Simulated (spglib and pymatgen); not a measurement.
KNaS2O7 in P-1

Space group P-1 (No. 2); a = 5.9879 Å, b = 7.3475 Å, c = 7.5967 Å, α = 101.50°, β = 90.13°, γ = 94.40°

| atom | site | symmetry | x | y | z |
|---|---|---|---|---|---|
| K | 2i | 1 | 0.2255 | 0.7767 | 0.4313 |
| Na | 2i | 1 | 0.7919 | 0.3557 | 0.1021 |
| S | 2i | 1 | 0.2837 | 0.2749 | 0.3026 |
| S | 2i | 1 | 0.2757 | 0.1739 | 0.9019 |
| O | 2i | 1 | 0.2612 | 0.1237 | 0.1074 |
| O | 2i | 1 | 0.4998 | 0.7387 | 0.1125 |
| O | 2i | 1 | 0.0992 | 0.3005 | 0.8925 |
| O | 2i | 1 | 0.5032 | 0.3764 | 0.3073 |
| O | 2i | 1 | 0.0975 | 0.3937 | 0.3055 |
| O | 2i | 1 | 0.2602 | 0.1490 | 0.4281 |
| O | 2i | 1 | 0.7680 | 0.0119 | 0.2053 |

Q: List all atoms of the conventional cell.

A: 22 atoms, in fractional coordinates:

| atom | x | y | z |
|---|---|---|---|
| K | 0.2255 | 0.7767 | 0.4313 |
| K | 0.7745 | 0.2233 | 0.5687 |
| Na | 0.2081 | 0.6443 | 0.8979 |
| Na | 0.7919 | 0.3557 | 0.1021 |
| S | 0.2837 | 0.2749 | 0.3026 |
| S | 0.7163 | 0.7251 | 0.6974 |
| S | 0.2757 | 0.1739 | 0.9019 |
| S | 0.7243 | 0.8261 | 0.0981 |
| O | 0.2612 | 0.1237 | 0.1074 |
| O | 0.7388 | 0.8763 | 0.8926 |
| O | 0.4998 | 0.7387 | 0.1125 |
| O | 0.5002 | 0.2613 | 0.8875 |
| O | 0.0992 | 0.3005 | 0.8925 |
| O | 0.9008 | 0.6995 | 0.1075 |
| O | 0.4968 | 0.6236 | 0.6927 |
| O | 0.5032 | 0.3764 | 0.3073 |
| O | 0.0975 | 0.3937 | 0.3055 |
| O | 0.9025 | 0.6063 | 0.6945 |
| O | 0.2602 | 0.1490 | 0.4281 |
| O | 0.7398 | 0.8510 | 0.5719 |
| O | 0.2320 | 0.9881 | 0.7947 |
| O | 0.7680 | 0.0119 | 0.2053 |

Structure: Materials Project mp-555576, relaxed with DFT. Worked out with spglib and pymatgen to 0.01 Å.
